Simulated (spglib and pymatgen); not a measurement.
Input:

```
FeCu2GeSe4
1.0
   -2.82215     2.82215     5.57726
    2.82215    -2.82215     5.57726
    2.82215     2.82215    -5.57726
Fe Cu Ge Se
1 2 1 4
Cartesian
  0.00000   0.00000   0.00000
  0.00000   2.82215   2.78863
  2.82215   0.00000   2.78863
  0.00000   0.00000   5.57726
  1.43681  -1.43681   7.00850
  1.38534   1.38534  -1.43124
 -1.43681   1.43681   7.00850
  1.43681   1.43681   4.14603
```

### Question
Find the space group, the conventional cell and the occupied Wyckoff positions.

### Answer
Tetragonal, point group -42m, Pearson symbol tI16; the primitive cell holds 8 atoms. Sites, in one of the equivalent choices of origin:

Space group I-42m (No. 121); a = 5.644 Å, b = 5.644 Å, c = 11.155 Å, α = 90.00°, β = 90.00°, γ = 90.00°

| atom | site | symmetry | x | y | z |
|---|---|---|---|---|---|
| Fe | 2a | -42m | 0.0000 | 0.0000 | 0.0000 |
| Cu | 4d | -4.. | 0.0000 | 0.5000 | 0.2500 |
| Ge | 2b | -42m | 0.0000 | 0.0000 | 0.5000 |
| Se | 8i | ..m | 0.2546 | 0.2546 | 0.3717 |

The structure is the DFT-relaxed one (GGA, GGA+U or r2SCAN) of Materials Project entry mp-1087471. By spglib and pymatgen, symprec 0.01 Å.
